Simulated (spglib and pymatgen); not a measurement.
Simulated powder pattern, Cu Kα1, λ = 1.54056 Å (kinematic, ideal powder, no thermal factors, no anomalous dispersion; the 14 strongest lines at most, above 1 %, up to 2θ = 90°):

```csv
2θ (°),I/Imax (%)
25.67,31
26.42,37
29.80,79
32.79,59
33.39,100
40.75,71
45.31,30
48.30,25
48.79,23
53.26,30
59.00,24
64.99,21
69.51,24
86.80,17
```

Question: Which structure gives this pattern?
A) Ce3AlC, Pm-3m (No. 221), a = b = c = 4.9873 Å, α = β = γ = 90.00°
B) Ce(AlAu)2, P4/nmm, origin choice 1 (No. 129), a = b = 4.4246 Å, c = 10.4027 Å, α = β = γ = 90.00°
C) CeAl3Au, I4mm (No. 107), a = b = 4.3177 Å, c = 10.9084 Å, α = β = γ = 90.00°
D) CeAlAu, Pnma (No. 62), a = 7.5741 Å, b = 4.5935 Å, c = 7.7248 Å, α = β = γ = 90.00°

Answer: B, Ce(AlAu)2, P4/nmm, origin choice 1 (No. 129), a = b = 4.4246 Å, c = 10.4027 Å, α = β = γ = 90.00°

Other candidates: CeAl3Au, DFT-relaxed, Materials Project mp-1070063; Ce3AlC, DFT-relaxed, Materials Project mp-10036; CeAlAu, DFT-relaxed, Materials Project mp-1102423.

Coordinates from mp-1078886 of the Materials Project (computed, not measured). By spglib and pymatgen, symprec 0.01 Å.
